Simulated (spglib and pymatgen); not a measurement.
Simulated powder pattern, Co Kα, λ = 1.79026 Å (kinematic, ideal powder, no thermal factors, no anomalous dispersion; the 14 strongest lines at most, above 1 %, up to 2θ = 90°):

| 2θ (°) | I/Imax (%) |
|---|---|
| 38.24 | 100 |
| 41.57 | 55 |
| 42.31 | 42 |
| 48.31 | 34 |
| 50.47 | 19 |
| 53.98 | 20 |
| 58.92 | 8.3 |
| 63.23 | 6.1 |
| 65.59 | 9.0 |
| 70.88 | 20 |
| 72.44 | 6.2 |
| 75.34 | 19 |
| 79.05 | 28 |
| 84.01 | 6.5 |

Problem. To which candidate does the pattern belong?
A. ErB2Rh3, P6/mmm (No. 191), a = b = 5.3485 Å, c = 3.1426 Å, α = β = 90.00°, γ = 120.00°
B. Er(GeRh)2, I4/mmm (No. 139), a = b = 4.0924 Å, c = 10.2466 Å, α = β = γ = 90.00°
C. ErBiRh, P-62m (No. 189), a = b = 7.5777 Å, c = 3.9445 Å, α = β = 90.00°, γ = 120.00°
D. ErIn5Rh, P4/mmm (No. 123), a = b = 4.6238 Å, c = 7.3971 Å, α = β = γ = 90.00°

Solution. C, ErBiRh, P-62m (No. 189), a = b = 7.5777 Å, c = 3.9445 Å, α = β = 90.00°, γ = 120.00°

Other candidates: ErB2Rh3, DFT-relaxed, Materials Project mp-5678; ErIn5Rh, DFT-relaxed, Materials Project mp-1206255; Er(GeRh)2, DFT-relaxed, Materials Project mp-570680.

Structure: Materials Project mp-1205914, relaxed with DFT. Analysis: spglib and pymatgen, 0.01 Å.
